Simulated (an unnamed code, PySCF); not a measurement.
This PySCF input computes a BLYP/def2-TZVPD energy:

```python
from pyscf import gto, scf, dft

mol = gto.M(
    atom='''
    Al    0.08743083    0.01634629    0.06463959
    H    -0.35206385   -1.45883506   -0.37059039
    H    -0.78453698    1.24633333   -0.46972425
    ''',
    basis='def2-tzvpd',
    charge=0,
    spin=1,
    verbose=4,
)

mf = dft.UKS(mol, xc='blyp').density_fit(auxbasis='def2-universal-jkfit')
mf.grids.level = 3
mf.conv_tol = 1e-9
mf.max_cycle = 100
mf.max_memory = 1500
mf.kernel()
if not mf.converged:
    mf = mf.newton()
    mf.kernel(mf.make_rdm1())
for _ in range(2):
    mo, _, stable, _ = mf.stability(return_status=True)
    if stable:
        break
    mf.kernel(mf.make_rdm1(mo, mf.mo_occ))
mf.analyze()
```

### Question
Write an input for the same energy in the unnamed code and say what it gives.

### Answer

Input for the unnamed code:
```yaml
crystal:
  periodic: [false, false, false]
  atoms:
    - {symbol: Al, position_ang: [0.08743083, 0.01634629, 0.06463959]}
    - {symbol: H, position_ang: [-0.35206385, -1.45883506, -0.37059039]}
    - {symbol: H, position_ang: [-0.78453698, 1.24633333, -0.46972425]}
basis:
  gaussian:
    orbitals: def2-TZVPD
hamiltonian:
  xc: {name: BLYP}
magnetization: {spin_polarized: true, initial_magnetization: 1}
output: {forces: true}
```
It gives -243.56586 Eh, and PySCF -243.56589 Eh, a difference of 0.03 mEh, from the treatment of integrals and grids.
